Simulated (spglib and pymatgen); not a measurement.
# EuSbAu structure problem

Space group P6₃/mmc (No. 194); a = b = 4.6955 Å, c = 8.4890 Å, α = β = 90.00°, γ = 120.00°

```tsv
atom	site	symmetry	x	y	z
Eu	2a	-3m.	0.0000	0.0000	0.0000
Sb	2c	-6m2	0.3333	0.6667	0.2500
Au	2d	-6m2	0.6667	0.3333	0.2500
```

**Question.** List the spots of the zero-order Laue zone for the beam along [011].

**Answer.** one of each Friedel pair, out to 0.97 1/Å (kinematic intensities, thin crystal, no double diffraction; above 0.5 % of the strongest):

```
hkl     g (1/Å)  d (Å)  I (%)
------  -------  -----  -----
100       0.246  4.066    0.7
1 -2 2    0.487  2.054     23
2 -2 2    0.545  1.834     80
0 2 -2    0.545  1.834     80
3 -1 1    0.661  1.512    0.6
2 1 -1    0.661  1.512    0.6
3 -2 2    0.692  1.445     51
1 2 -2    0.692  1.445     51
300       0.738  1.355    100
2 -3 3    0.740  1.351    0.5
1 -3 3    0.740  1.351    0.5
4 -2 2    0.884  1.131    7.3
2 2 -2    0.884  1.131    7.3
2 -4 4    0.974  1.027     53
```

The structure is the DFT-relaxed one (GGA, GGA+U or r2SCAN) of Materials Project entry mp-22475. Analysis: spglib and pymatgen, 0.01 Å.
